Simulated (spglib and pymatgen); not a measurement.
Space group I4/mmm (No. 139); a = b = 3.9815 Å, c = 11.4487 Å, α = β = γ = 90.00°

| atom | site | symmetry | x | y | z |
|---|---|---|---|---|---|
| Sr | 2a | 4/mmm | 0.0000 | 0.0000 | 0.0000 |
| Co | 4d | -4m2 | 0.0000 | 0.5000 | 0.2500 |
| As | 4e | 4mm | 0.0000 | 0.0000 | 0.3514 |

Task: Which lines does a powder of this crystal give with Mo Kα radiation (λ = 0.71073 Å)?

Result: Simulated powder pattern, Mo Kα, λ = 0.71073 Å (kinematic, ideal powder, no thermal factors, no anomalous dispersion; the 30 strongest lines at most, above 1 %, up to 2θ = 45°):

| 2θ (°) | I/Imax (%) | hkl |
|---|---|---|
| 7.12 | 19 | (002) |
| 14.26 | 3.6 | (004) |
| 14.50 | 13 | (110) |
| 14.82 | 100 | (103) |
| 16.17 | 41 | (112) |
| 20.40 | 21 | (114) |
| 20.57 | 51 | (200) |
| 20.63 | 6.8 | (105) |
| 21.79 | 4.1 | (202) |
| 25.12 | 2.7 | (204) |
| 25.45 | 45 | (213) |
| 26.00 | 42 | (116) |
| 28.76 | 4.9 | (008) |
| 29.24 | 18 | (220) |
| 29.29 | 4.8 | (215) |
| 29.90 | 2.1 | (206) |
| 32.79 | 3.1 | (310) |
| 32.94 | 10 | (303) |
| 33.60 | 8.6 | (312) |
| 34.11 | 4.7 | (109) |
| 35.62 | 9.6 | (208) |
| 35.92 | 6.4 | (314) |
| 39.15 | 11 | (323) |
| 39.53 | 20 | (316) |
| 40.16 | 5.4 | (219) |
| 41.33 | 3.1 | (1 0 11) |
| 41.48 | 5.6 | (228) |
| 41.83 | 5.1 | (400) |
| 41.96 | 2.4 | (2 0 10) |
| 44.62 | 7.1 | (413) |

Structure: Materials Project mp-571203, relaxed with DFT. (spglib and pymatgen; tolerance 0.01 Å.)
